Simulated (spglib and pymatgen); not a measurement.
LaN: a form to analyse

Space group P6₃mc (No. 186); a = b = 4.1362 Å, c = 5.9226 Å, α = β = 90.00°, γ = 120.00°

```csv
atom,site,symmetry,x,y,z
La,2b,3m.,0.6667,0.3333,0.4975
N,2b,3m.,0.3333,0.6667,0.4124
```

Q: With the formal charges La +3, N -3, give the electrostatic site potentials and the Ewald energy per formula unit.

A: Ewald energy -87.19 eV per LaN (-8412 kJ/mol). Potentials: La (2b) -29.06 V, N (2b) 29.06 V (zero of potential: the cell average). This is the point-charge term alone, without repulsion, polarisation or covalency.

The structure is the DFT-relaxed one (GGA, GGA+U or r2SCAN) of Materials Project entry mp-567290. Worked out with spglib and pymatgen to 0.01 Å.
